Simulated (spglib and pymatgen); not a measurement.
Space group Pnma (No. 62); a = 11.728 Å, b = 6.657 Å, c = 5.363 Å, α = 90.00°, β = 90.00°, γ = 90.00°

| atom | site | symmetry | x | y | z |
|---|---|---|---|---|---|
| Na | 4b | -1 | 0.0000 | 0.0000 | 0.5000 |
| Sm | 4c | .m. | 0.2788 | 0.2500 | 0.4999 |
| Ge | 4c | .m. | 0.0955 | 0.2500 | 0.9407 |
| O | 4c | .m. | 0.0442 | 0.7500 | 0.1809 |
| O | 8d | 1 | 0.1708 | 0.0456 | 0.7909 |
| O | 4c | .m. | 0.1088 | 0.2500 | 0.2653 |

Task: Do the factor-group analysis of the Γ-point phonons.

Result: Point group mmm, 28 atoms in the primitive cell, 84 modes. Γ = 11Ag + 7B1g + 11B2g + 7B3g + 10Au + 14B1u + 10B2u + 14B3u. Acoustic: B1u + B2u + B3u. IR active: 13B1u + 9B2u + 13B3u. Raman active: 11Ag + 7B1g + 11B2g + 7B3g. Silent: 10Au. (Labels as in phonopy's character tables, standard setting.)

Coordinates from mp-555904 of the Materials Project (computed, not measured). By spglib and pymatgen, symprec 0.01 Å.
